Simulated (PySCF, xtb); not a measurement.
C₄H₇BO, SMILES CC1=CB(O)C1.

GFN2-xTB in xtb 6.7.1 at its own geometry gives an orbital gap of 4.17 eV and a dipole moment of 1.22 D.

The structure is a stationary point at PBE0-D3(BJ)/def2-SVP. This is a generated structure with no PubChem entry under its InChIKey; it may be hypothetical. The values are those of a single conformer.

What does PBE/def2-TZVP (PySCF) give? (Estimate from the structure and the level; the computed values follow.)

gap 4.78 eV (levels -6.19 and -1.41 eV), dipole 1.51 D.
